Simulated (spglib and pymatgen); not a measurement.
**NdCrTeO₆: one structure**

NdCrTeO6: trigonal, a = 5.2344 Å, b = 5.2344 Å, c = 10.2375 Å, α = 90.00°, β = 90.00°, γ = 120.00°.

Q: Give the spacings of the planes (-1 -1 3) and (2 0 -1) and the angle between them.

A: d(-1 -1 3) = 2.077 Å, d(2 0 -1) = 2.213 Å, angle between normals 143.4°; both lie in the zone [152].

Q: Give the spacings of the planes (0 -1 1) and (3 -2 3) and the angle between them.

A: d(0 -1 1) = 4.145 Å, d(3 -2 3) = 1.531 Å, angle between normals 70.4°; both lie in the zone [-1 3 3].

Q: Compute d for (311) and (012) and their interplanar angle.

A: d(311) = 1.248 Å, d(012) = 3.394 Å, angle between normals 53.4°; both lie in the zone [1 -6 3].

Structure: Materials Project mp-1189585, relaxed with DFT. Analysis: spglib and pymatgen, 0.01 Å.
